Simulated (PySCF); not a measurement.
Gas-phase reaction: 5 CH2F2 ⇌ 2 C2H5F + CF4 + 2 F2

Method: PySCF energies (xtb for GFN2) plus ideal-gas RRHO corrections (1 bar). † marks an energy on the PBE0/def2-TZVP geometry and frequencies; other levels use their own. CCSD(T) freezes the core. All species are closed-shell singlets. CCSD(T) isn't extrapolated to the basis-set limit; its ΔH°(298 K) is 743.0 kJ in def2-SVP and 778.7 kJ in def2-TZVPP. The harmonic model lacks anharmonicity and excited electronic states, which grow with temperature; levels with a mode under 35 cm⁻¹ are left out. Internal rotation in C2H5F is treated as a harmonic vibration of one conformer, which makes the entropy rough.

ΔH° and ΔS° at 298 K: CCSD(T)/def2-SVP† 743 kJ, -40 J/K; CCSD(T)/def2-TZVPP† 779 kJ, -40 J/K; GFN2-xTB 650 kJ, -34 J/K.

Question: With the heat capacities included, give log10 K (1 bar) at 600, 1000, 1200, 1600, 2500 K from CCSD(T)/def2-SVP†, CCSD(T)/def2-TZVPP†, GFN2-xTB.

Answer: 
```tsv
T (K)	CCSD(T)/def2-SVP†	CCSD(T)/def2-TZVPP†	GFN2-xTB
600	-66.5	-69.6	-58.1
1000	-40.3	-42.1	-35.2
1200	-33.7	-35.2	-29.4
1600	-25.4	-26.5	-22.2
2500	-16.3	-17.1	-14.3
```
